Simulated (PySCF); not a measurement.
CH₅BrO₂Sn (SMILES [CH3][Sn]([OH])([OH])[Br]), singlet, at a GFN2-xTB geometry (such geometries of metal compounds can be far from the true shape) (all electrons, no relativity), with bond 8-1 at 2.4 times its length; CASSCF(2,2)/STO-3G run with PySCF.

The PySCF input:
```python
from pyscf import gto, scf, mcscf
import numpy

mol = gto.Mole()
mol.atom = '''
    C     2.435569   -0.170136   -0.561193
    Sn    0.281449    0.136292   -0.528566
    O    -0.758212   -0.828827   -1.904850
    O    -0.139638    1.996619   -0.939349
    Br   -0.795433   -0.426446    1.642926
    H     2.894944    0.746673   -0.214056
    H     2.717765   -0.381002   -1.585039
    H     3.030330   -2.159899    1.004512
    H    -1.104181   -1.691683   -1.680768
    H    -0.854825    2.114706   -1.564675
'''
mol.basis = 'sto-3g'
mol.charge = 0
mol.spin = 0
mol.verbose = 4
mol.build()

mf = scf.RHF(mol)
mf.kernel()
mc = mcscf.CASSCF(mf, 2, 2)
mc.fix_spin_(ss=0.0)
mc.kernel()
occ = numpy.linalg.eigvalsh(mc.fcisolver.make_rdm1(mc.ci, mc.ncas, mc.nelecas))[::-1]
ss = mc.fcisolver.spin_square(mc.ci, mc.ncas, mc.nelecas)[0]
print('natural occupations', occ.round(4), ' <S^2>', round(ss, 4))
```

What the program printed (banner, timings and long lists left out):

```
PySCF version 2.14.0

[INPUT] verbose = 4
[INPUT] num. atoms = 10
[INPUT] num. electrons = 112
[INPUT] charge = 0
[INPUT] spin (= nelec alpha-beta = 2S) = 0
[INPUT] symmetry False subgroup None
[INPUT] Mole.unit = angstrom
[INPUT] Symbol           X                Y                Z      unit          X                Y                Z       unit  Magmom
[INPUT]  1 C      2.435569000000  -0.170136000000  -0.561193000000 AA    4.602558367481  -0.321510443929  -1.060501073023 Bohr   0.0
[INPUT]  2 Sn     0.281449000000   0.136292000000  -0.528566000000 AA    0.531861528033   0.257554552969  -0.998844978757 Bohr   0.0
[INPUT]  3 O     -0.758212000000  -0.828827000000  -1.904850000000 AA   -1.432813024359  -1.566256034645  -3.599644808378 Bohr   0.0
[INPUT]  4 O     -0.139638000000   1.996619000000  -0.939349000000 AA   -0.263877576582   3.773063085103  -1.775112345384 Bohr   0.0
[INPUT]  5 Br    -0.795433000000  -0.426446000000   1.642926000000 AA   -1.503150520441  -0.805866146916   3.104680182927 Bohr   0.0
[INPUT]  6 H      2.894944000000   0.746673000000  -0.214056000000 AA    5.470651305953   1.411007474607  -0.404507215320 Bohr   0.0
[INPUT]  7 H      2.717765000000  -0.381002000000  -1.585039000000 AA    5.135831520929  -0.719989432912  -2.995289606754 Bohr   0.0
[INPUT]  8 H      3.030330000000  -2.159899000000   1.004512000000 AA    5.726493767053  -4.081617566722   1.898252568839 Bohr   0.0
[INPUT]  9 H     -1.104181000000  -1.691683000000  -1.680768000000 AA   -2.086599681948  -3.196817559583  -3.176191198933 Bohr   0.0
[INPUT] 10 H     -0.854825000000   2.114706000000  -1.564675000000 AA   -1.615385134431   3.996215173974  -2.956807223954 Bohr   0.0

nuclear repulsion = 894.633015310916
number of shells = 33
number of NR pGTOs = 195
number of NR cGTOs = 65
basis = sto-3g
ecp = {}

******** <class 'pyscf.scf.hf.RHF'> ********
method = RHF
initial guess = minao
damping factor = 0
level_shift factor = 0
DIIS = <class 'pyscf.scf.diis.CDIIS'>
diis_start_cycle = 1
diis_space = 8
diis_damp = 0
SCF conv_tol = 1e-09
SCF conv_tol_grad = None
SCF max_cycles = 50
direct_scf = True
direct_scf_tol = 1e-13
Set gradient conv threshold to 3.16228e-05
Initial guess from minao.
init E= -8674.86875463611
  HOMO = -0.444950972371404  LUMO = -0.337132591761626  gap/eV = 2.93389
cycle= 1 E= -8695.3485392386  delta_E= -20.5  |g|= 0.716  |ddm|= 3.81
  HOMO = -0.113503767318963  LUMO = -0.0489418682129319  gap/eV = 1.75682
cycle= 2 E= -8695.52524676992  delta_E= -0.177  |g|= 0.471  |ddm|= 2.54
  HOMO = -0.200143327628312  LUMO = 0.0262601734497546  gap/eV = 6.16075
cycle= 3 E= -8695.6593766507  delta_E= -0.134  |g|= 0.245  |ddm|= 1.46
  HOMO = -0.197856551972986  LUMO = 0.0658865488192398  gap/eV = 7.17682
cycle= 4 E= -8695.69246716529  delta_E= -0.0331  |g|= 0.0744  |ddm|= 0.522
  HOMO = -0.217992534747717  LUMO = 0.0745297065572483  gap/eV = 7.95994
cycle= 5 E= -8695.69603520174  delta_E= -0.00357  |g|= 0.0203  |ddm|= 0.164
  HOMO = -0.21837612639224  LUMO = 0.0756804666476507  gap/eV = 8.00169
cycle= 6 E= -8695.69671737894  delta_E= -0.000682  |g|= 0.0108  |ddm|= 0.0857
  HOMO = -0.216087940333928  LUMO = 0.077185110011914  gap/eV = 7.98037
cycle= 7 E= -8695.69689385693  delta_E= -0.000176  |g|= 0.00351  |ddm|= 0.0434
  HOMO = -0.216165265047083  LUMO = 0.0782503285251471  gap/eV = 8.01146
cycle= 8 E= -8695.69691951383  delta_E= -2.57e-05  |g|= 0.00151  |ddm|= 0.0196
  HOMO = -0.216747234602741  LUMO = 0.0778005303558011  gap/eV = 8.01505
cycle= 9 E= -8695.69692174227  delta_E= -2.23e-06  |g|= 0.000249  |ddm|= 0.00549
  HOMO = -0.216835397185191  LUMO = 0.0776789066027819  gap/eV = 8.01414
cycle= 10 E= -8695.69692182328  delta_E= -8.1e-08  |g|= 5.71e-05  |ddm|= 0.00112
  HOMO = -0.216851072157045  LUMO = 0.0776904896142742  gap/eV = 8.01488
cycle= 11 E= -8695.69692182711  delta_E= -3.83e-09  |g|= 1.14e-05  |ddm|= 0.000254
  HOMO = -0.216852125736589  LUMO = 0.0776864549603525  gap/eV = 8.01480
cycle= 12 E= -8695.69692182725  delta_E= -1.4e-10  |g|= 3.28e-06  |ddm|= 4.88e-05
  HOMO = -0.21685218531287  LUMO = 0.0776866022218528  gap/eV = 8.01481
Extra cycle  E= -8695.69692182724  delta_E= 5.46e-12  |g|= 1.85e-06  |ddm|= 9.45e-06
converged SCF energy = -8695.69692182724

******** <class 'pyscf.mcscf.mc1step.CASSCF'> ********
CAS (1e+1e, 2o), ncore = 55, nvir = 8
max_cycle_macro = 50
max_cycle_micro = 4
conv_tol = 1e-07
conv_tol_grad = None
orbital rotation max_stepsize = 0.02
orbital rotation threshold for CI restart = 0.01
augmented hessian ah_max_cycle = 30
augmented hessian ah_conv_tol = 1e-12
augmented hessian ah_linear dependence = 1e-14
augmented hessian ah_level shift = 1e-08
augmented hessian ah_start_tol = 2.5
augmented hessian ah_start_cycle = 3
augmented hessian ah_grad_trust_region = 3
kf_trust_region = 3
kf_interval = 4
ci_response_space = 4
ci_grad_trust_region = 3
with_dep4 0
natorb = False
canonicalization = True
sorting_mo_energy = False
ao2mo_level = 2
internal_rotation = False
******** <class 'pyscf.fci.addons.SpinPenaltyFCISolver'> ********
max. cycles = 50
conv_tol = 1e-08
davidson only = True
linear dependence = 1e-12
level shift = 0.001
max iter space = 12
nroots = 1
pspace_size = 400
spin = None
CASCI E = -8695.85999077489  S^2 = 0.0000000
Set conv_tol_grad to 0.000316228
macro iter   1 ( 13 JK    4 micro), CASSCF E = -8695.87679707580  dE = -1.68063009e-02  S^2 = 0.0000000
               |grad[o]|=0.082  |grad[c]|=0.0179  |ddm|=0.026  |maxRot[o]|=0.105
macro iter   2 (  8 JK    3 micro), CASSCF E = -8695.87683202280  dE = -3.49470047e-05  S^2 = 0.0000000
               |grad[o]|=0.00452  |grad[c]|=3.76e-05  |ddm|=0.000833  |maxRot[o]|=0.00489
macro iter   3 (  1 JK    1 micro), CASSCF E = -8695.87683202280  dE =  0.00000000e+00  S^2 = 0.0000000
               |grad[o]|=1.9e-05  |grad[c]|=3.34e-08  |ddm|=    0  |maxRot[o]|=    0
1-step CASSCF converged in   3 macro ( 22 JK   8 micro) steps
CASSCF canonicalization
Density matrix diagonal elements [1.30595897 0.69404103]
CASSCF energy = -8695.87683202280
CASCI E = -8695.87683202280  E(CI) = -1.11454662719188  S^2 = 0.0000000
natural occupations [1.3063 0.6937]  <S^2> 0.0
```
